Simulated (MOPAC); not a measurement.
Input for MOPAC: PM7 on C3H4O (SMILES C=CC=O), a point of a torsion scan.

```
PM7 1SCF PRECISE CHARGE=0 THREADS=1
C3H4O

C      1.22184786 1     0.04009502 1    -0.08312955 1
C      0.03640439 1    -0.43573342 1     0.27408441 1
C     -1.21776699 1     0.20860297 1    -0.14517139 1
O     -1.43641386 1     0.68257077 1    -1.22750289 1
H      1.29450987 1     0.88681791 1    -0.74624168 1
H      2.14591013 1    -0.39122470 1     0.26321024 1
H     -0.06286415 1    -1.25813395 1     0.96923090 1
H     -2.00077104 1     0.19494281 1     0.64165613 1
```

Output:

```
*******************************************************************************
 **                                                                           **
 **                              MOPAC v23.2.5                                **
 **                                                                           **
 *******************************************************************************
 ** MOPAC's Digital Object Identifier: https://doi.org/10.5281/zenodo.6511958 **
 **                                                                           **
 ** Please cite the open-source release paper for use of this MOPAC version:  **
 ** J. E. Moussa and J. J. P. Stewart (2026)                                  **
 ** MOPAC: An open-source semiempirical molecular orbital program             **
 ** J. Open Source Softw., 11(119), 8025, https://doi.org/10.21105/joss.08025 **
 *******************************************************************************

                              PM7 CALCULATION RESULTS

 *******************************************************************************
 *  PM7        - The PM7 Hamiltonian to be used
 *
 *
 *
 *                 CHARGE ON SYSTEM = 0
 *
 *
 *
 *  PRECISE    - TIGHTER CRITERIA TO BE USED
 *  1SCF       - DO 1 SCF AND THEN STOP
 *  THREADS=1  - MULTI-THREADING NOT USED
 *  T=         - A TIME OF 172800.0 SECONDS REQUESTED
 *  DUMP=N     - RESTART FILE WRITTEN EVERY 7200.0 SECONDS REQUESTED
 *******************************************************************************
PM7 1SCF PRECISE CHARGE=0 THREADS=1
 C3H4O

   ATOM   CHEMICAL          X               Y               Z
  NUMBER   SYMBOL      (ANGSTROMS)     (ANGSTROMS)     (ANGSTROMS)

     1       C          1.22184786  *   0.04009502  *  -0.08312955  *
     2       C          0.03640439  *  -0.43573342  *   0.27408441  *
     3       C         -1.21776699  *   0.20860297  *  -0.14517139  *
     4       O         -1.43641386  *   0.68257077  *  -1.22750289  *
     5       H          1.29450987  *   0.88681791  *  -0.74624168  *
     6       H          2.14591013  *  -0.39122470  *   0.26321024  *
     7       H         -0.06286415  *  -1.25813395  *   0.96923090  *
     8       H         -2.00077104  *   0.19494281  *   0.64165613  *



          CARTESIAN COORDINATES

    NO.       ATOM           X           Y           Z

     1         C          1.2218      0.0401     -0.0831
     2         C          0.0364     -0.4357      0.2741
     3         C         -1.2178      0.2086     -0.1452
     4         O         -1.4364      0.6826     -1.2275
     5         H          1.2945      0.8868     -0.7462
     6         H          2.1459     -0.3912      0.2632
     7         H         -0.0629     -1.2581      0.9692
     8         H         -2.0008      0.1949      0.6417

 General Reference for PM7:
 "Optimization of Parameters for Semiempirical Methods VI: More Modifications to the
 NDDO Approximations and Re-optimization of Parameters", J. J. P. Stewart, J. Mol. Mod., 1:32, 19 (2013)
 https://link.springer.com/article/10.1007/s00894-012-1667-x

           Empirical Formula: C3 H4 O  =     8 atoms



      MOLECULAR POINT GROUP   :   C1


      RHF CALCULATION, NO. OF DOUBLY OCCUPIED LEVELS = 11


 -------------------------------------------------------------------------------
 PM7 1SCF PRECISE CHARGE=0 THREADS=1
 C3H4O



     1SCF WAS SPECIFIED, SO BFGS WAS NOT USED
     SCF FIELD WAS ACHIEVED


                              PM7 CALCULATION
                                                       MOPAC v23.2.5 Linux




          FINAL HEAT OF FORMATION =        -13.69393 KCAL/MOL =     -57.29542 KJ/MOL


          COSMO AREA              =         96.13 SQUARE ANGSTROMS
          COSMO VOLUME            =         79.03 CUBIC ANGSTROMS

          IONIZATION POTENTIAL    =         10.258874 EV
          HOMO LUMO ENERGIES (EV) =        -10.259 -0.225
          NO. OF FILLED LEVELS    =         11
          MOLECULAR WEIGHT        =         56.0640         POINT GROUP:  C1

          MOLECULAR DIMENSIONS (Angstroms)

            Atom       Atom       Distance
            H     8    H     6     4.20497
            H     7    O     4     2.90540
            O     4    H     5     0.89828


          SCF CALCULATIONS        =          1





   ATOM   CHEMICAL          X               Y               Z
  NUMBER   SYMBOL      (ANGSTROMS)     (ANGSTROMS)     (ANGSTROMS)

     1       C          1.22184786  *   0.04009502  *  -0.08312955  *
     2       C          0.03640439  *  -0.43573342  *   0.27408441  *
     3       C         -1.21776699  *   0.20860297  *  -0.14517139  *
     4       O         -1.43641386  *   0.68257077  *  -1.22750289  *
     5       H          1.29450987  *   0.88681791  *  -0.74624168  *
     6       H          2.14591013  *  -0.39122470  *   0.26321024  *
     7       H         -0.06286415  *  -1.25813395  *   0.96923090  *
     8       H         -2.00077104  *   0.19494281  *   0.64165613  *

                             CARTESIAN COORDINATES

   1    C        1.221847860     0.040095020    -0.083129550
   2    C        0.036404390    -0.435733420     0.274084410
   3    C       -1.217766990     0.208602970    -0.145171390
   4    O       -1.436413860     0.682570770    -1.227502890
   5    H        1.294509870     0.886817910    -0.746241680
   6    H        2.145910130    -0.391224700     0.263210240
   7    H       -0.062864150    -1.258133950     0.969230900
   8    H       -2.000771040     0.194942810     0.641656130


           Empirical Formula: C3 H4 O  =     8 atoms



      MOLECULAR POINT GROUP   :   C1


                  EIGENVALUES
 -31.21543 -27.97786 -23.44721 -19.14653 -17.54555 -15.22509 -15.04572 -13.99806
 -13.05490 -11.18773 -10.25887  -0.22499   1.26729   3.56413   4.68252   4.76673
   5.29454   5.49441   5.82083   5.97218


              NET ATOMIC CHARGES AND DIPOLE CONTRIBUTIONS

  ATOM NO.   TYPE          CHARGE      No. of ELECS.   s-Pop       p-Pop
    1          C          -0.195392        4.1954     1.10555     3.08985
    2          C          -0.295865        4.2959     1.09747     3.19840
    3          C           0.335876        3.6641     1.13118     2.53294
    4          O          -0.415904        6.4159     1.87688     4.53902
    5          H           0.157682        0.8423     0.84232
    6          H           0.146292        0.8537     0.85371
    7          H           0.161644        0.8384     0.83836
    8          H           0.105666        0.8943     0.89433
 DIPOLE           X         Y         Z       TOTAL
 POINT-CHG.     1.130    -0.927     2.604     2.987
 HYBRID         0.079     0.045    -0.177     0.199
 SUM            1.209    -0.882     2.428     2.852


          ATOMIC ORBITAL ELECTRON POPULATIONS

     Atom    s        px        py        pz
    1  C   1.10555   1.05476   1.05058   0.98450
    2  C   1.09747   1.03108   1.08816   1.07916
    3  C   1.13118   0.93598   0.72109   0.87587
    4  O   1.87688   1.82874   1.37295   1.33733
    5  H   0.84232
    6  H   0.85371
    7  H   0.83836
    8  H   0.89433

 **********************
 *                    *
 * JOB ENDED NORMALLY *
 *                    *
 **********************




 == MOPAC DONE ==
```

The run finished.

Cost: roughly 0.020 core-seconds.
